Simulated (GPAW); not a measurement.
# Work function of C/Ni(111) at several levels

How far do functional and basis move the work function of C/Ni(111)?

Calculated with GPAW 26.7.0; GPAW, PAW setups; slab in vacuum, relaxation, in the first sound run; inputs show where later runs differ.

### 1. Set-up

The cell holds 5 atoms: 4 Ni and 1 C. Its edges and angles: a = 2.489 Å, b = 2.489 Å, c = 25.488 Å, α = 90.0°, β = 90.0°, γ = 60.0°. Vacuum lies along c.

### 2. Relaxation

Forces are removed first; all later runs use this geometry. The lowest 2 atoms are held at bulk positions and keep their forces.

Input file run.py:

```python
import json
import numpy as np
from ase import Atoms
from ase.constraints import FixAtoms
from ase.optimize import BFGS
from gpaw import GPAW, PW

slab = Atoms(
    ['Ni', 'Ni', 'Ni', 'Ni', 'C'],
    positions=[
        [0.00000, 0.00000, 9.00000],
        [1.24451, 0.71852, 11.03227],
        [2.48902, 1.43703, 13.06455],
        [0.00000, 0.00000, 15.09682],
        [1.24451, 0.71852, 16.48784]],
    cell=[[2.48902, 0.0, 0.0], [1.24451, 2.15555, 0.0], [0.0, 0.0, 25.48784]],
    pbc=[True, True, False],
    magmoms=[0.7, 0.7, 0.7, 0.7, 0.0])

slab.calc = GPAW(mode=PW(500), xc='PBE', kpts={'size': (14, 14, 1), 'gamma': True},
                 occupations={'name': 'fermi-dirac', 'width': 0.1}, nbands='160%',
                 convergence={'density': 1e-05}, maxiter=200,
                 poissonsolver={'dipolelayer': 'xy'},
                 symmetry={'tolerance': 1e-3, 'extra_ids': [1, 1, 0, 0, 0]}, txt='slab.txt')
result = {}
slab.set_constraint(FixAtoms([0, 1]))
path = []
opt = BFGS(slab, maxstep=0.2)
opt.attach(lambda: path.append((slab.get_potential_energy(), slab.positions.tolist(), slab.get_forces().tolist())))
result['relaxed'] = bool(opt.run(fmax=0.03, steps=40))
result['path'] = path
energy = slab.get_potential_energy()
fermi = slab.calc.get_fermi_level()
v = slab.calc.get_electrostatic_potential().mean((0, 1)) - fermi
n = slab.calc.get_pseudo_density().mean((0, 1))
L = slab.cell[2, 2]
z = np.arange(len(v)) * L / len(v)
low, high = slab.positions[:, 2].min(), slab.positions[:, 2].max()
below, above = np.interp([low - 6.8, high + 6.8], z, v)
slopes = [np.interp(x, z, np.gradient(v, z)) for x in (low - 6.8, high + 6.8)]
eps = np.array([[slab.calc.get_eigenvalues(k, s) for k in range(len(slab.calc.get_ibz_k_points()))]
                for s in range(slab.calc.get_number_of_spins())]) - fermi
top, bottom = eps[eps < 0].max(), eps[eps > 0].min()
dipole = slab.get_dipole_moment()[2]
print(f'energy {energy:.4f} eV, Fermi level {fermi:.4f} eV, dipole {dipole:.5f} e A')
print(f'potential 6.8 A off the faces, from the Fermi level: lower {below:.4f} eV, upper {above:.4f} eV')
print(f'slope of the potential there: lower {slopes[0]:.5f}, upper {slopes[1]:.5f} eV/A')
print(f'nearest levels on the mesh: {top:.4f} and {bottom:.4f} eV')
print('magnetic moment', round(slab.get_magnetic_moment(), 3))
result.update(energy=energy, fermi=fermi, dipole=dipole, below=below, above=above, slopes=slopes, edges=[top, bottom],
              z=z.tolist(), v=v.tolist(), n=n.tolist(), positions=slab.positions.tolist(),
              forces=slab.get_forces(apply_constraint=False).tolist(), moments=slab.get_magnetic_moments().tolist())
json.dump(result, open('result.json', 'w'))
```

Command:

```bash
$ OMP_NUM_THREADS=1 OPENBLAS_NUM_THREADS=1 python run.py
```

The log of the run:

```text
Step          Energy          fmax
BFGS:    0      -34.089476        1.569515
BFGS:    1      -34.137421        1.239362
BFGS:    2      -34.219736        0.189499
BFGS:    3      -34.220469        0.180800
BFGS:    4      -34.221645        0.112967
BFGS:    5      -34.222190        0.041816
BFGS:    6      -34.222293        0.041964
BFGS:    7      -34.222315        0.026093
energy -34.1115 eV, Fermi level -0.4555 eV, dipole -0.04193 e A
potential 6.8 A off the faces, from the Fermi level: lower 5.1124 eV, upper 6.5344 eV
slope of the potential there: lower -0.00005, upper 0.00003 eV/A
nearest levels on the mesh: -0.0135 and 0.0079 eV
magnetic moment 2.156
```

The job ended after 2.1 h (1 thread of Arm Neoverse N1, shared host; peak memory 0.37 GiB).

Step by step:

| step | energy less that of the first step (eV) | largest force (eV/Å) |
| --- | --- | --- |
| 1 | 0.0000 | 1.5695 |
| 2 | -0.0478 | 1.2394 |
| 3 | -0.1385 | 0.1895 |
| 4 | -0.1398 | 0.1808 |
| 5 | -0.1418 | 0.1130 |
| 6 | -0.1423 | 0.0418 |
| 7 | -0.1422 | 0.0420 |
| 8 | -0.1420 | 0.0261 |

The atoms that moved most (Å):

| atom | dx | dy | dz | length |
| --- | --- | --- | --- | --- |
| Ni4 | 0.000 | 0.000 | 0.114 | 0.114 |
| C5 | 0.000 | 0.000 | -0.079 | 0.079 |
| Ni3 | 0.000 | 0.000 | -0.006 | 0.006 |

The relaxed structure:

```xyz
5
Lattice="2.4890 0.0000 0.0000 1.2445 2.1556 0.0000 0.0000 0.0000 25.4878" Properties=species:S:1:pos:R:3
Ni    0.0000    0.0000    9.0000
Ni    1.2445    0.7185   11.0323
Ni    2.4890    1.4370   13.0588
Ni    0.0000    0.0000   15.2110
C     1.2445    0.7185   16.4084
```

This step gave:

```yaml
dipole_along_the_normal: -0.04193 e·Å
levels_nearest_the_fermi_level_on_the_mesh: -0.01348, 0.007940 eV from the Fermi level
upper_work_function: 6.534 eV
lower_work_function: 5.112 eV
site_moments: 0.7183, 0.7134, 0.4687, 0.06559, 0.1160 μB
sum_of_the_site_moments: 2.082 μB
```

The electrostatic potential energy of an electron (without an applied field's), less the Fermi level, planar mean oscillates, so the rows of the table below give means over windows of 2.08 Å about each position, cut where the curve ends. Its maxima inside the range that stand out by 2 % of the span (Å: eV): 10.0: -0.299, 12.1: -0.398, 14.2: 0.214, 15.9: -8.87. Its minima: 9.0: -18.7, 11.0: -19.0, 13.0: -18.7, 15.2: -19.9, 16.4: -17.1.

Electrostatic potential energy of an electron (without an applied field's), less the Fermi level, planar mean against z; means over each step:

| z (Å) | electrostatic potential energy of an electron (without an applied field's), less the Fermi level, planar mean (eV) |
| --- | --- |
| 1.04 | 5.18 |
| 3.12 | 5.11 |
| 5.20 | 5.11 |
| 7.28 | 3.62 |
| 9.36 | -8.30 |
| 11.44 | -8.48 |
| 13.52 | -8.03 |
| 15.60 | -13.6 |
| 17.68 | 3.74 |
| 19.76 | 6.53 |
| 21.84 | 6.53 |
| 23.92 | 6.53 |

The pseudo valence density, planar mean oscillates, so the rows of the table below give means over windows of 2.08 Å about each position, cut where the curve ends. Its maxima inside the range that stand out by 2 % of the span (Å: e/Å³): 9.1: 3.74, 11.0: 3.68, 13.0: 3.82, 15.3: 3.72. Its minima: 10.0: 0.294, 12.1: 0.296, 14.2: 0.252.

Pseudo valence density, planar mean against z; means over each step:

| z (Å) | pseudo valence density, planar mean (e/Å³) |
| --- | --- |
| 5.20 | 2.5e-4 |
| 7.28 | 0.0643 |
| 9.36 | 1.44 |
| 11.44 | 1.45 |
| 13.52 | 1.42 |
| 15.60 | 1.59 |
| 17.68 | 0.128 |
| 19.76 | 2.2e-4 |

Site moment by atom:

| atom | site moment (μB) |
| --- | --- |
| Ni1 | 0.718 |
| Ni2 | 0.713 |
| Ni3 | 0.469 |
| Ni4 | 0.066 |
| C5 | 0.116 |

The relaxation lowered the energy of the cell by 0.142 eV (energies extrapolated to zero smearing; the optimiser's log prints free energies). The largest force left on a free atom is 0.026 eV/Å.

### 3. The slab's potential

With the geometry fixed, the planar mean of the potential gives the vacuum level on each side.

This step: GPAW, PAW setups; slab in vacuum (GPAW 26.7.0).

run.py: that of step 2 with these lines changed.

```diff
@@ -3,4 +3,2 @@
 from ase import Atoms
-from ase.constraints import FixAtoms
-from ase.optimize import BFGS
 from gpaw import GPAW, PW
@@ -12,5 +10,5 @@
         [1.24451, 0.71852, 11.03227],
-        [2.48902, 1.43703, 13.06455],
-        [0.00000, 0.00000, 15.09682],
-        [1.24451, 0.71852, 16.48784]],
+        [2.48902, 1.43703, 13.05875],
+        [0.00000, -0.00000, 15.21103],
+        [1.24451, 0.71852, 16.40841]],
     cell=[[2.48902, 0.0, 0.0], [1.24451, 2.15555, 0.0], [0.0, 0.0, 25.48784]],
@@ -23,10 +21,4 @@
                  poissonsolver={'dipolelayer': 'xy'},
-                 symmetry={'tolerance': 1e-3, 'extra_ids': [1, 1, 0, 0, 0]}, txt='slab.txt')
+                 symmetry={'tolerance': 1e-3}, txt='slab.txt')
 result = {}
-slab.set_constraint(FixAtoms([0, 1]))
-path = []
-opt = BFGS(slab, maxstep=0.2)
-opt.attach(lambda: path.append((slab.get_potential_energy(), slab.positions.tolist(), slab.get_forces().tolist())))
-result['relaxed'] = bool(opt.run(fmax=0.03, steps=40))
-result['path'] = path
 energy = slab.get_potential_energy()
```

The log of the run:

```text
energy -34.1114 eV, Fermi level -0.4557 eV, dipole -0.04188 e A
potential 6.8 A off the faces, from the Fermi level: lower 5.1123 eV, upper 6.5354 eV
slope of the potential there: lower -0.00007, upper 0.00005 eV/A
nearest levels on the mesh: -0.0135 and 0.0079 eV
magnetic moment 2.155
```

Wall time 22 min (1 thread); peak memory 0.37 GiB.

Numbers from this step:

```
dipole along the normal                    : -0.04188 e·Å
levels nearest the Fermi level on the mesh : -0.01349, 0.007879 eV from the Fermi level
upper work function                        : 6.535 eV
site moments                               : 0.7182, 0.7135, 0.4691, 0.06557, 0.1157 μB
```

The electrostatic potential energy of an electron (without an applied field's), less the Fermi level, planar mean oscillates, so the rows of the table below give means over windows of 2.08 Å about each position, cut where the curve ends. Its maxima inside the range that stand out by 2 % of the span (Å: eV): 10.0: -0.299, 12.1: -0.398, 14.2: 0.214, 15.9: -8.87. Its minima: 9.0: -18.7, 11.0: -19.0, 13.0: -18.7, 15.2: -19.9, 16.4: -17.1.

The electrostatic potential energy of an electron (without an applied field's), less the Fermi level, planar mean by z; means over each step:

| z (Å) | electrostatic potential energy of an electron (without an applied field's), less the Fermi level, planar mean (eV) |
| --- | --- |
| 1.04 | 5.18 |
| 3.12 | 5.11 |
| 5.20 | 5.11 |
| 7.28 | 3.62 |
| 9.36 | -8.30 |
| 11.44 | -8.48 |
| 13.52 | -8.03 |
| 15.60 | -13.6 |
| 17.68 | 3.74 |
| 19.76 | 6.53 |
| 21.84 | 6.54 |
| 23.92 | 6.54 |

The pseudo valence density, planar mean oscillates, so the rows of the table below give means over windows of 2.08 Å about each position, cut where the curve ends. Its maxima inside the range that stand out by 2 % of the span (Å: e/Å³): 9.1: 3.74, 11.0: 3.68, 13.0: 3.82, 15.3: 3.72. Its minima: 10.0: 0.294, 12.1: 0.296, 14.2: 0.252.

The pseudo valence density, planar mean by z; means over each step:

| z (Å) | pseudo valence density, planar mean (e/Å³) |
| --- | --- |
| 5.20 | 2.5e-4 |
| 7.28 | 0.0643 |
| 9.36 | 1.44 |
| 11.44 | 1.45 |
| 13.52 | 1.42 |
| 15.60 | 1.59 |
| 17.68 | 0.128 |
| 19.76 | 2.2e-4 |

Force by atom:

| atom | x (eV/Å) | y (eV/Å) | z (eV/Å) | size |
| --- | --- | --- | --- | --- |
| Ni1 | 0.000 | 0.000 | 0.074 | 0.074 |
| Ni2 | 0.000 | 0.000 | -0.115 | 0.115 |
| Ni3 | 0.000 | 0.000 | -0.004 | 0.004 |
| Ni4 | 0.000 | 0.000 | 0.027 | 0.027 |
| C5 | 0.000 | 0.000 | 0.018 | 0.018 |

The potential is flat to 6.9e-5 eV/Å where it is read, so the vacuum is wide enough.

### 4. OptPBE vdW: xc = "optPBE-vdW"

The same geometry under optPBE-vdW, to see how far the functional moves the levels against the vacuum (the van der Waals functionals take revPBE setups).

run.py: that of step 3 with these lines changed.

```diff
@@ -17,3 +17,3 @@
 
-slab.calc = GPAW(mode=PW(500), xc='PBE', kpts={'size': (14, 14, 1), 'gamma': True},
+slab.calc = GPAW(mode=PW(500), xc='optPBE-vdW', kpts={'size': (14, 14, 1), 'gamma': True},
                  occupations={'name': 'fermi-dirac', 'width': 0.1}, nbands='160%',
```

The log of the run:

```text
energy -76.3987 eV, Fermi level -0.6097 eV, dipole -0.04674 e A
potential 6.8 A off the faces, from the Fermi level: lower 5.2533 eV, upper 6.8406 eV
slope of the potential there: lower -0.00008, upper 0.00006 eV/A
nearest levels on the mesh: -0.0012 and 0.0124 eV
magnetic moment 1.954
```

Run time: 22 min. Hardware: 1 thread; peak memory 0.51 GiB.

This step gave:

- dipole along the normal: -0.04674 e·Å
- levels nearest the Fermi level on the mesh: -0.001229, 0.01240 eV from the Fermi level
- upper work function: 6.841 eV
- lower work function: 5.253 eV
- site moments: 0.6839, 0.6751, 0.4326, 0.04961, 0.08302 μB
- sum of the site moments: 1.924 μB

Table of electrostatic potential energy of an electron (without an applied field's), less the Fermi level, planar mean by z:

| z (Å) | electrostatic potential energy of an electron (without an applied field's), less the Fermi level, planar mean (eV) |
| --- | --- |
| 0.0 | 6.05 |
| 0.5 | 5.25 |
| 1.0 | 5.25 |
| 1.5 | 5.25 |
| 2.0 | 5.25 |
| 2.5 | 5.25 |
| 3.0 | 5.25 |
| 3.5 | 5.25 |
| 4.0 | 5.25 |
| 4.5 | 5.25 |
| 5.0 | 5.25 |
| 5.5 | 5.25 |
| 6.0 | 5.23 |
| 6.5 | 5.16 |
| 7.0 | 4.95 |
| 7.5 | 4.21 |
| 8.0 | 1.62 |
| 8.5 | -7.34 |
| 9.0 | -18.5 |
| 9.5 | -7.52 |
| 10.0 | -0.404 |
| 10.5 | -6.84 |
| 11.0 | -18.6 |
| 11.5 | -8.57 |
| 12.0 | -0.538 |
| 12.5 | -6.01 |
| 13.0 | -18.3 |
| 13.5 | -9.16 |
| 14.0 | -0.194 |
| 14.5 | -3.30 |
| 15.0 | -16.8 |
| 15.5 | -15.5 |
| 16.0 | -9.51 |
| 16.5 | -15.4 |
| 17.0 | 0.695 |
| 17.5 | 5.54 |
| 18.0 | 6.56 |
| 18.5 | 6.78 |
| 19.0 | 6.83 |
| 19.5 | 6.84 |
| 20.0 | 6.84 |
| 20.5 | 6.84 |
| 21.0 | 6.84 |
| 21.5 | 6.84 |
| 22.0 | 6.84 |
| 22.5 | 6.84 |
| 23.0 | 6.84 |
| 23.5 | 6.84 |
| 24.0 | 6.84 |
| 24.5 | 6.84 |
| 25.0 | 6.84 |

Table of pseudo valence density, planar mean by z:

| z (Å) | pseudo valence density, planar mean (e/Å³) |
| --- | --- |
| 5.5 | 2.7e-4 |
| 6.0 | 8.8e-4 |
| 6.5 | 0.00298 |
| 7.0 | 0.0101 |
| 7.5 | 0.0363 |
| 8.0 | 0.141 |
| 8.5 | 0.906 |
| 9.0 | 3.65 |
| 9.5 | 1.00 |
| 10.0 | 0.290 |
| 10.5 | 0.875 |
| 11.0 | 3.66 |
| 11.5 | 1.10 |
| 12.0 | 0.301 |
| 12.5 | 0.777 |
| 13.0 | 3.68 |
| 13.5 | 1.29 |
| 14.0 | 0.269 |
| 14.5 | 0.416 |
| 15.0 | 2.82 |
| 15.5 | 2.37 |
| 16.0 | 0.734 |
| 16.5 | 0.602 |
| 17.0 | 0.307 |
| 17.5 | 0.0729 |
| 18.0 | 0.0147 |
| 18.5 | 0.00303 |
| 19.0 | 7.2e-4 |
| 19.5 | 1.7e-4 |

Site moment by atom:

| atom | site moment (μB) |
| --- | --- |
| Ni1 | 0.684 |
| Ni2 | 0.675 |
| Ni3 | 0.433 |
| Ni4 | 0.050 |
| C5 | 0.083 |

Force by atom:

| atom | x (eV/Å) | y (eV/Å) | z (eV/Å) | size |
| --- | --- | --- | --- | --- |
| Ni1 | 0.000 | 0.000 | -0.266 | 0.266 |
| Ni2 | 0.000 | 0.000 | -0.116 | 0.116 |
| Ni3 | 0.000 | 0.000 | 0.073 | 0.073 |
| Ni4 | 0.000 | 0.000 | -0.132 | 0.132 |
| C5 | 0.000 | 0.000 | 0.438 | 0.438 |

The upper face's work function is 6.841 eV, against 6.535 eV in the first plane-wave PBE run at this geometry.

### 5. Self-consistent run: xc = "RPBE"

The same geometry under RPBE, to see how far the functional moves the levels against the vacuum.

run.py: that of step 4 with these lines changed.

```diff
@@ -17,3 +17,3 @@
 
-slab.calc = GPAW(mode=PW(500), xc='optPBE-vdW', kpts={'size': (14, 14, 1), 'gamma': True},
+slab.calc = GPAW(mode=PW(500), xc='RPBE', kpts={'size': (14, 14, 1), 'gamma': True},
                  occupations={'name': 'fermi-dirac', 'width': 0.1}, nbands='160%',
```

The log of the run:

```text
energy -31.7726 eV, Fermi level -0.3075 eV, dipole -0.04311 e A
potential 6.8 A off the faces, from the Fermi level: lower 4.9391 eV, upper 6.4037 eV
slope of the potential there: lower -0.00007, upper 0.00005 eV/A
nearest levels on the mesh: -0.0091 and 0.0153 eV
magnetic moment 2.192
```

Run time: 27 min. Hardware: 1 thread; peak memory 0.37 GiB.

Numbers from this step:

```
dipole along the normal                    : -0.04311 e·Å
levels nearest the Fermi level on the mesh : -0.009082, 0.01535 eV from the Fermi level
upper work function                        : 6.404 eV
lower work function                        : 4.939 eV
site moments                               : 0.7287, 0.7237, 0.4834, 0.06634, 0.1197 μB
sum of the site moments                    : 2.122 μB
```

The upper face's work function is 6.404 eV, against 6.535 eV in the first plane-wave PBE run at this geometry.

### 6. Self-consistent run: xc = "LDA"

The same geometry under LDA, to see how far the functional moves the levels against the vacuum.

run.py: that of step 5 with these lines changed.

```diff
@@ -17,3 +17,3 @@
 
-slab.calc = GPAW(mode=PW(500), xc='RPBE', kpts={'size': (14, 14, 1), 'gamma': True},
+slab.calc = GPAW(mode=PW(500), xc='LDA', kpts={'size': (14, 14, 1), 'gamma': True},
                  occupations={'name': 'fermi-dirac', 'width': 0.1}, nbands='160%',
```

The log of the run:

```text
energy -39.2850 eV, Fermi level -0.8488 eV, dipole -0.04122 e A
potential 6.8 A off the faces, from the Fermi level: lower 5.4926 eV, upper 6.8935 eV
slope of the potential there: lower -0.00008, upper 0.00005 eV/A
nearest levels on the mesh: -0.0004 and 0.0046 eV
magnetic moment 1.902
```

Run time: 24 min. Hardware: 1 thread; peak memory 0.36 GiB.

This step gave:

- dipole along the normal: -0.04122 e·Å
- levels nearest the Fermi level on the mesh: -4.43e-4, 0.004615 eV from the Fermi level
- upper work function: 6.894 eV
- lower work function: 5.493 eV
- site moments: 0.6741, 0.6712, 0.4296, 0.04328, 0.06365 μB
- sum of the site moments: 1.882 μB

The electrostatic potential energy of an electron (without an applied field's), less the Fermi level, planar mean by z:

z (Å), electrostatic potential energy of an electron (without an applied field's), less the Fermi level, planar mean (eV) and a bar from the least value:
```
      0.0        6.2 #############################
      0.5        5.5 ############################
      1.0        5.5 ############################
      1.5        5.5 ############################
      2.0        5.5 ############################
      2.5        5.5 ############################
      3.0        5.5 ############################
      3.5        5.5 ############################
      4.0        5.5 ############################
      4.5        5.5 ############################
      5.0        5.5 ############################
      5.5        5.5 ############################
      6.0        5.5 ############################
      6.5        5.4 ############################
      7.0        5.2 ############################
      7.5        4.6 ###########################
      8.0        2.0 ########################
      8.5       -7.0 #############
      9.0      -18.2 
      9.5       -7.0 #############
     10.0        0.2 ######################
     10.5       -6.4 ##############
     11.0      -18.3 
     11.5       -8.1 ############
     12.0        0.0 ######################
     12.5       -5.5 ###############
     13.0      -18.0 
     13.5       -8.8 ###########
     14.0        0.4 ######################
     14.5       -2.8 ##################
     15.0      -16.5 ##
     15.5      -15.2 ####
     16.0       -9.2 ###########
     16.5      -15.2 ####
     17.0        0.8 #######################
     17.5        5.6 ############################
     18.0        6.6 ##############################
     18.5        6.8 ##############################
     19.0        6.9 ##############################
     19.5        6.9 ##############################
     20.0        6.9 ##############################
     20.5        6.9 ##############################
     21.0        6.9 ##############################
     21.5        6.9 ##############################
     22.0        6.9 ##############################
     22.5        6.9 ##############################
     23.0        6.9 ##############################
     23.5        6.9 ##############################
     24.0        6.9 ##############################
     24.5        6.9 ##############################
     25.0        6.9 ##############################
```

The upper face's work function is 6.894 eV, against 6.535 eV in the first plane-wave PBE run at this geometry.

### 7. Self-consistent run: xc = "vdW-DF2"

The same geometry under vdW-DF2, to see how far the functional moves the levels against the vacuum (the van der Waals functionals take revPBE setups).

run.py: that of step 6 with these lines changed.

```diff
@@ -17,3 +17,3 @@
 
-slab.calc = GPAW(mode=PW(500), xc='LDA', kpts={'size': (14, 14, 1), 'gamma': True},
+slab.calc = GPAW(mode=PW(500), xc='vdW-DF2', kpts={'size': (14, 14, 1), 'gamma': True},
                  occupations={'name': 'fermi-dirac', 'width': 0.1}, nbands='160%',
```

The log of the run:

```text
energy -255.3356 eV, Fermi level -0.6976 eV, dipole -0.04889 e A
potential 6.8 A off the faces, from the Fermi level: lower 5.3920 eV, upper 7.0518 eV
slope of the potential there: lower -0.00010, upper 0.00008 eV/A
nearest levels on the mesh: -0.0028 and 0.0013 eV
magnetic moment 1.847
```

Run time: 21 min. Hardware: 1 thread; peak memory 0.51 GiB.

This step gave:

```yaml
dipole_along_the_normal: -0.04889 e·Å
levels_nearest_the_fermi_level_on_the_mesh: -0.002842, 0.001333 eV from the Fermi level
upper_work_function: 7.052 eV
lower_work_function: 5.392 eV
site_moments: 0.6644, 0.6554, 0.4022, 0.04469, 0.07100 μB
sum_of_the_site_moments: 1.838 μB
```

The upper face's work function is 7.052 eV, against 6.535 eV in the first plane-wave PBE run at this geometry.

(Continued in part 2 of 2.)

[Logs are printed without paths, hosts, clocks, repeated set-up lines and the standing remarks that a program may print on its own settings, such as how far it seeks lower states.]

[Hosts, paths, dates, database ids (printed as entryN), source tags and the programs' standing remarks are cut or masked in the printed files.]
